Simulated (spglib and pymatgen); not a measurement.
Space group I4/mmm (No. 139); a = b = 3.716 Å, c = 6.503 Å, α = β = γ = 90.00°

```tsv
atom	site	symmetry	x	y	z
Pm	2a	4/mmm	0.0000	0.0000	0.0000
F	4d	-4m2	0.0000	0.5000	0.2500
F	2b	4/mmm	0.0000	0.0000	0.5000
```

Q: Generate every atomic position in the conventional cell.

A: 8 atoms, in fractional coordinates:

```csv
atom,x,y,z
Pm,0.0000,0.0000,0.0000
Pm,0.5000,0.5000,0.5000
F,0.0000,0.5000,0.2500
F,0.0000,0.5000,0.7500
F,0.5000,0.0000,0.2500
F,0.5000,0.0000,0.7500
F,0.0000,0.0000,0.5000
F,0.5000,0.5000,0.0000
```

Coordinates from mp-862901 of the Materials Project (computed, not measured). (spglib and pymatgen; tolerance 0.01 Å.)
